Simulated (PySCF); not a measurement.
Gas-phase reaction: SiSe + 4 SeF₆ ⇌ 5 SeF₄ + SiF₄

Method: PySCF energies (xtb for GFN2) plus ideal-gas RRHO corrections (1 bar). † marks an energy on the PBE0/def2-TZVP geometry and frequencies; other levels use their own. CCSD(T) freezes the core. All species are closed-shell singlets. B3LYP is the form with VWN-RPA correlation. Se: all electrons, no relativistic terms. CCSD(T) isn't extrapolated to the basis-set limit. The harmonic model lacks anharmonicity and excited electronic states, which grow with temperature; levels with a mode under 35 cm⁻¹ are left out. Warning, point group unlike the PBE0 one: SeF₄ (GFN2-xTB).

ΔH° and ΔS° at 298 K: B3LYP/def2-TZVP† -1180 kJ, 354 J/K; CCSD(T)/def2-SVP† -838 kJ, 354 J/K; GFN2-xTB -1042 kJ, 299 J/K; M06-2X/def2-TZVP† -935 kJ, 354 J/K.

Question: With the heat capacities included, give log10 K (1 bar) at 500, 600, 800, 1000, 2000 K from B3LYP/def2-TZVP†, CCSD(T)/def2-SVP†, GFN2-xTB, M06-2X/def2-TZVP†.

Answer: 
| T (K) | B3LYP/def2-TZVP† | CCSD(T)/def2-SVP† | GFN2-xTB | M06-2X/def2-TZVP† |
|---|---|---|---|---|
| 500 | 141.8 | 106.0 | 124.3 | 116.2 |
| 600 | 121.2 | 91.5 | 106.1 | 99.9 |
| 800 | 95.5 | 73.2 | 83.2 | 79.5 |
| 1000 | 80.0 | 62.2 | 69.4 | 67.2 |
| 2000 | 48.8 | 39.9 | 41.5 | 42.4 |
